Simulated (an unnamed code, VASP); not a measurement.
**FeB4 in two plane-wave programs**

Aim: how closely do two programs agree when they are given the same cell, functional and k mesh? The cell is a member of a volume series, scaled by 0.94 from a relaxed one, so a pressure remains.

Method: plane waves, with VASP 6.6.1 beside it; single point at r2SCAN, in the unnamed code.

## Step 1: Set-up

The structure is orthorhombic, space group Pnnm (No. 58). The conventional cell has a = 4.420 Å, b = 5.147 Å, c = 2.940 Å, α = 90.00°, β = 90.00°, γ = 90.00°. Nearest to Fe lie 12 B at 1.95 to 2.20 Å. Nearest to B lie 4 B at 1.66 to 1.84 Å and 3 Fe at 1.95 to 2.08 Å. B has 5 B at 1.66 to 1.94 Å and 3 Fe at 2.05 to 2.20 Å nearest. Farther neighbours are not listed.

## Step 2: VASP: single point, r2SCAN, volume scaled by 0.94

A single point gives forces, pressure and levels at one fixed geometry, so differences don't come from the geometry; what else differs is listed under the comparison.

Lines of VASP's logs that name or quote its potential files are left out.

File INCAR:

```
SYSTEM = FeB4
PREC = Accurate
ENCUT = 420
EDIFF = 1E-06
NELM = 100
ISMEAR = 0
SIGMA = 0.05
LREAL = .FALSE.
ALGO = Normal
METAGGA = R2SCAN
LASPH = .TRUE.
NBANDS = 36
ISPIN = 2
MAGMOM = 0.122 0.122 0.02 0.02 0.02 0.02 -0.007 -0.007 -0.007 -0.007
LMAXMIX = 4
LORBIT = 11
LWAVE = .FALSE.
LCHARG = .FALSE.
KPAR = 8
ISIF = 2
```

File POSCAR:

```
FeB4
1.0
    4.4201462002      0.0000000000      0.0000000000
    0.0000000000      5.1467655239      0.0000000000
    0.0000000000      0.0000000000      2.9404225354
Fe B
2 8
Direct
    0.0000000000      0.0000000000      0.0000000000
    0.5000000000      0.5000000000      0.5000000000
    0.2480598685      0.3127052263      0.0000000000
    0.7519401315      0.6872947737      0.0000000000
    0.7480598685      0.1872947737      0.5000000000
    0.2519401315      0.8127052263      0.5000000000
    0.3378414180      0.1270128032      0.5000000000
    0.6621585820      0.8729871968      0.5000000000
    0.8378414180      0.3729871968      0.0000000000
    0.1621585820      0.6270128032      0.0000000000
```

File KPOINTS:

```
Automatic mesh
0
Gamma
6 5 9
0 0 0
```

The projector-augmented-wave data sets are Fe and B (PBE family, release 64).

Launch:

```bash
$ mpirun -np 8 vasp_std
```

Numbers of over 12 decimals in the logs are rounded to 6 here.

Output:

```text
[banner, memory and clock lines left out]
running    8 mpi-ranks, on    1 nodes
 distrk:  each k-point on    1 cores,    8 groups
 distr:  one band on    1 cores,    1 groups

 POSCAR found type information on POSCAR FeB
 POSCAR found :  2 types and      10 ions
|                                                                             |
|           W    W    AA    RRRRR   N    N  II  N    N   GGGG   !!!           |
|           W    W   A  A   R    R  NN   N  II  NN   N  G    G  !!!           |
|           W    W  A    A  R    R  N N  N  II  N N  N  G       !!!           |
|           W WW W  AAAAAA  RRRRR   N  N N  II  N  N N  G  GGG   !            |
|           WW  WW  A    A  R   R   N   NN  II  N   NN  G    G                |
|           W    W  A    A  R    R  N    N  II  N    N   GGGG   !!!           |
|                                                                             |
|     For optimal performance we recommend to set                             |
|       NCORE = 2 up to number-of-cores-per-socket                            |
|     NCORE specifies how many cores store one orbital (NPAR=cpu/NCORE).      |
|     This setting can greatly improve the performance of VASP for DFT.       |
|     The default, NCORE=1 might be grossly inefficient on modern             |
|     multi-core architectures or massively parallel machines. Do your        |
|     Unfortunately you need to use the default for GW and RPA                |
|     calculations (for HF NCORE is supported but not extensively tested      |
|     yet).                                                                   |
|                                                                             |

|                                                                             |
|               ----> ADVICE to this user running VASP <----                  |
|                                                                             |
|     You enforced a specific xc type in the INCAR file but a different       |
|     [... a line on the potential file left out ...]
|     I HOPE YOU KNOW WHAT YOU ARE DOING!                                     |
|                                                                             |

 LDA part: xc-table for (None), standard interpolation
 POSCAR, INCAR and KPOINTS ok, starting setup
 FFT: planning ... GRIDC
 FFT: planning ... GRID_SOFT
 FFT: planning ... GRID
 WAVECAR not read
 entering main loop
       N       E                     dE             d eps       ncg     rms          rms(c)
DAV:   1     0.215743742132E+03    0.21574E+03   -0.15119E+04  8904   0.103E+03
DAV:   2    -0.825047610174E+02   -0.29825E+03   -0.27376E+03  8880   0.280E+02
DAV:   3    -0.106299579676E+03   -0.23795E+02   -0.22360E+02 10744   0.859E+01
DAV:   4    -0.107096083819E+03   -0.79650E+00   -0.78691E+00 11220   0.153E+01
DAV:   5    -0.107119649982E+03   -0.23566E-01   -0.23531E-01 11232   0.227E+00    0.472E+01
DAV:   6    -0.127806773918E+03   -0.20687E+02   -0.20863E+02 11624   0.193E+02    0.740E+01
DAV:   7    -0.877525265770E+02    0.40054E+02   -0.66762E+01 10576   0.162E+02    0.104E+01
DAV:   8    -0.881320775231E+02   -0.37955E+00   -0.12232E+01 13176   0.307E+01    0.525E+00
DAV:   9    -0.881137729028E+02    0.18305E-01   -0.46806E-01 13200   0.949E+00    0.274E+00
DAV:  10    -0.881076342835E+02    0.61386E-02   -0.22254E-02 12344   0.150E+00    0.160E+00
DAV:  11    -0.881062226632E+02    0.14116E-02   -0.36935E-03 13712   0.789E-01    0.786E-01
DAV:  12    -0.881067347384E+02   -0.51208E-03   -0.15405E-03 13356   0.361E-01    0.330E-01
DAV:  13    -0.881072018841E+02   -0.46715E-03   -0.12126E-03 13388   0.301E-01    0.151E-01
DAV:  14    -0.881073943439E+02   -0.19246E-03   -0.16513E-03 13492   0.346E-01    0.260E-02
DAV:  15    -0.881074284835E+02   -0.34140E-04   -0.66387E-05 10476   0.596E-02    0.138E-02
DAV:  16    -0.881074317658E+02   -0.32823E-05   -0.13564E-05 12288   0.334E-02    0.688E-03
DAV:  17    -0.881074322143E+02   -0.44844E-06   -0.70165E-07  5332   0.846E-03
   1 F= -.88107432E+02 E0= -.88106082E+02  d E =-.270016E-02  mag=     0.2883
```

From OUTCAR (step 2):

```text
ion  position               nearest neighbor table
   1  0.000  0.000  0.000-   3 1.95   4 1.95   9 2.05  10 2.05   5 2.08   6 2.08   5 2.08   6 2.08
                             7 2.20   8 2.20   7 2.20   8 2.20
   2  0.500  0.500  0.500-   5 1.95   6 1.95   7 2.05   8 2.05   3 2.08   4 2.08   3 2.08   4 2.08
                             9 2.20  10 2.20   9 2.20  10 2.20
   3  0.248  0.313  0.000-  10 1.66   7 1.80   7 1.80   9 1.84   1 1.95   2 2.08   2 2.08
   4  0.752  0.687  0.000-   9 1.66   8 1.80   8 1.80  10 1.84   1 1.95   2 2.08   2 2.08
   5  0.748  0.187  0.500-   8 1.66   9 1.80   9 1.80   7 1.84   2 1.95   1 2.08   1 2.08
   6  0.252  0.813  0.500-   7 1.66  10 1.80  10 1.80   8 1.84   2 1.95   1 2.08   1 2.08
   7  0.338  0.127  0.500-   6 1.66   3 1.80   3 1.80   5 1.84   8 1.94   2 2.05   1 2.20   1 2.20

  LATTYP: Found a simple orthorhombic cell.
 ALAT       =     2.9404225354
 B/A-ratio  =     1.5032350443
 C/A-ratio  =     1.7503489590

 Subroutine GETGRP returns: Found  8 space group operations
 (whereof  4 operations were pure point group operations)

The static configuration has the point symmetry C_2h.
 The point group associated with its full space group is D_2h.

 Found     60 irreducible k-points:

   k-points           NKPTS =     60   k-points in BZ     NKDIM =     60   number of bands    NBANDS=     36

   dimension x,y,z NGX =    30 NGY =   36 NGZ =   20
   dimension x,y,z NGXF=    60 NGYF=   72 NGZF=   40

   ENCUT  =  420.0 eV  30.87 Ry    5.56 a.u.   7.39  8.60  4.91*2*pi/ulx,y,z

   NELECT =      40.0000    total number of electrons

 k-points in reciprocal lattice and weights: Automatic mesh
   0.00000000  0.00000000  0.00000000       0.004
   0.16666667  0.00000000  0.00000000       0.007
   0.33333333  0.00000000  0.00000000       0.007
   0.50000000  0.00000000  0.00000000       0.004
   0.00000000  0.20000000  0.00000000       0.007
   0.16666667  0.20000000  0.00000000       0.015
   0.33333333  0.20000000  0.00000000       0.015
   0.50000000  0.20000000  0.00000000       0.007
   0.00000000  0.40000000  0.00000000       0.007
[...]
0.33333333  0.40000000  0.44444444       0.030
   0.50000000  0.40000000  0.44444444       0.015

 average (electrostatic) potential at core
       1 -46.2889       2 -46.2889       3 -25.6563       4 -25.6563       5 -25.6563
       6 -25.6563       7 -25.7080       8 -25.7080       9 -25.7080      10 -25.7080

 E-fermi :   9.0263

 spin component 1
 k-point     1 :       0.0000    0.0000    0.0000
  band No.  band energies     occupation
    ...
     15       5.3355      1.00000
     16       6.3750      1.00000
     17       6.3802      1.00000
     18       6.6845      1.00000
     19       7.4062      1.00000
     20       9.1473      0.00031
     21      10.0647      0.00000
     22      10.4213      0.00000
     23      11.4582      0.00000
     24      12.1040      0.00000
    ...

 k-point     2 :       0.1667    0.0000    0.0000
  band No.  band energies     occupation
    ...
     16       6.2672      1.00000
     17       6.4431      1.00000
     18       6.7210      1.00000
     19       7.2749      1.00000
     20       8.9864      0.87084
     21      10.2437      0.00000
     22      10.9134      0.00000
     23      11.4092      0.00000
     24      11.5508      0.00000
     25      11.7601      0.00000
    ...

 k-point     3 :       0.3333    0.0000    0.0000
  band No.  band energies     occupation
    ...
     16       5.8651      1.00000
     17       6.1013      1.00000
     18       7.0662      1.00000
     19       7.5958      1.00000
     20       8.9034      0.99975
     21      10.0643      0.00000
     22      10.4147      0.00000
     23      10.8515      0.00000
     24      11.2708      0.00000
     25      11.8937      0.00000
    ...

 k-point     4 :       0.5000    0.0000    0.0000
  band No.  band energies     occupation
    ...
     16       5.1943      1.00000
     17       6.7766      1.00000
     18       6.7766      1.00000
     19       8.7917      1.00000
     20       8.7917      1.00000
     21       9.2997      0.00000
     22       9.2997      0.00000
     23      11.0622      0.00000
     24      11.0622      0.00000
     25      12.9336      0.00000
    ...

 k-point     5 :       0.0000    0.2000    0.0000
  band No.  band energies     occupation
    ...
     15       5.1044      1.00000
     16       6.0866      1.00000
     17       6.4299      1.00000
     18       6.9670      1.00000
     19       7.2399      1.00000
     20       9.0387      0.36289
     21       9.9701      0.00000
     22      10.1264      0.00000
     23      10.7373      0.00000
     24      12.0044      0.00000
    ...

 k-point     6 :       0.1667    0.2000    0.0000
  band No.  band energies     occupation
    ...
     16       6.3349      1.00000
     17       6.4191      1.00000
     18       6.7491      1.00000
     19       7.1214      1.00000
     20       8.9442      0.98991
     21      10.0630      0.00000
     22      10.4771      0.00000
     23      10.5901      0.00000
     24      11.6467      0.00000
     25      12.0761      0.00000
    ...

  Total        7.3261824     11.2718693      7.8643236      0.0000000      0.0000000      0.0000000
  in kB      175.4718885    269.9763792    188.3610907      0.0000000      0.0000000      0.0000000
  external PRESSURE =     211.2697861 kB  Pullay stress =       0.0000000 kB

  energy-cutoff  :      420.00
  volume of cell :       66.89
      direct lattice vectors                 reciprocal lattice vectors
     4.420146200  0.000000000  0.000000000     0.226236861  0.000000000  0.000000000
     0.000000000  5.146765524  0.000000000     0.000000000  0.194296786  0.000000000
     0.000000000  0.000000000  2.940422535     0.000000000  0.000000000  0.340087177

 POSITION                                       TOTAL-FORCE (eV/Angst)
 -----------------------------------------------------------------------------------
      0.00000      0.00000      0.00000         0.000000      0.000000      0.000000
      2.21007      2.57338      1.47021         0.000000      0.000000      0.000000
      1.09646      1.60942      0.00000         0.128461     -0.045745      0.000000
      3.32369      3.53735      0.00000        -0.128461      0.045745      0.000000
      3.30653      0.96396      1.47021         0.128461      0.045745      0.000000
      1.11361      4.18280      1.47021        -0.128461     -0.045745      0.000000
      1.49331      0.65371      1.47021         0.039350     -0.000211      0.000000
      2.92684      4.49306      1.47021        -0.039350      0.000211      0.000000
      3.70338      1.91968      0.00000         0.039350      0.000211      0.000000
      0.71676      3.22709      0.00000        -0.039350     -0.000211      0.000000
 -----------------------------------------------------------------------------------
    total drift:                                0.000000      0.000000     -0.000000

  FREE ENERGIE OF THE ION-ELECTRON SYSTEM (eV)
  ---------------------------------------------------
  free  energy   TOTEN  =       -88.1074322143 eV

  energy  without entropy=      -88.1047320566  energy(sigma->0) =      -88.10608214

 total charge
# of ion       s       p       d       tot
------------------------------------------
    1        0.544   0.974   6.758   8.276
    2        0.544   0.974   6.758   8.276
    3        0.726   1.340   0.000   2.066
    4        0.726   1.340   0.000   2.066
    5        0.726   1.340   0.000   2.066
    6        0.726   1.340   0.000   2.066
    7        0.696   1.337   0.000   2.033
    8        0.696   1.337   0.000   2.033
    9        0.696   1.337   0.000   2.033
   10        0.696   1.337   0.000   2.033
--------------------------------------------------
tot          6.774  12.657  13.515  32.946

 magnetization (x)
# of ion       s       p       d       tot
------------------------------------------
    1        0.001   0.001   0.103   0.105
    2        0.001   0.001   0.103   0.105
    3        0.003   0.017   0.000   0.020
    4        0.003   0.017   0.000   0.020
    5        0.003   0.017   0.000   0.020
    6        0.003   0.017   0.000   0.020
    7       -0.001  -0.004   0.000  -0.005
    8       -0.001  -0.004   0.000  -0.005
    9       -0.001  -0.004   0.000  -0.005
   10       -0.001  -0.004   0.000  -0.005
--------------------------------------------------
tot          0.008   0.052   0.207   0.267

[... 6 further parts left out ...]
```

The magnetic state follows from one typed start and may not be the lowest. SCAN-type functionals tend to overstate the moments of itinerant magnets. The scan keeps the cell's shape and the fractional positions fixed.

[end of part 1 of 3]

[Lines on the potential files, build, host, timing and source positions are cut from VASP's logs without a mark.]

[Logs are printed without paths, hosts, clocks, repeated set-up lines and the standing remarks that a program may print on its own settings, such as how far it seeks lower states.]

[Hosts, paths, dates, database ids (printed as entryN), source tags and the programs' standing remarks are cut or masked in the printed files.]
